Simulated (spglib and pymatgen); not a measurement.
Eu₂ZnSb₂: one structure

Here is the system:

```
Eu2ZnSb2
1.0
    4.67518     0.00000     0.00000
   -2.33759     4.04882     0.00000
    0.00000     0.00000     8.13356
Eu Zn Sb
2 1 2
Direct
  0.66667   0.33333   0.22640
  0.66667   0.33333   0.77360
  0.00000   0.00000   0.50000
  0.00000   0.00000   0.00000
  0.33333   0.66667   0.50000
```

Task: Find the space group, the conventional cell and the occupied Wyckoff positions.

Result: Hexagonal, point group -6m2, Pearson symbol hP5; the primitive cell holds 5 atoms. Sites, in one of the equivalent choices of origin:

Space group P-6m2 (No. 187); a = b = 4.6752 Å, c = 8.1336 Å, α = β = 90.00°, γ = 120.00°

```tsv
atom	site	symmetry	x	y	z
Eu	2i	3m.	0.6667	0.3333	0.2264
Zn	1b	-6m2	0.0000	0.0000	0.5000
Sb	1a	-6m2	0.0000	0.0000	0.0000
Sb	1d	-6m2	0.3333	0.6667	0.5000
```

Structure: Materials Project mp-1225256, relaxed with DFT. (spglib and pymatgen; tolerance 0.01 Å.)
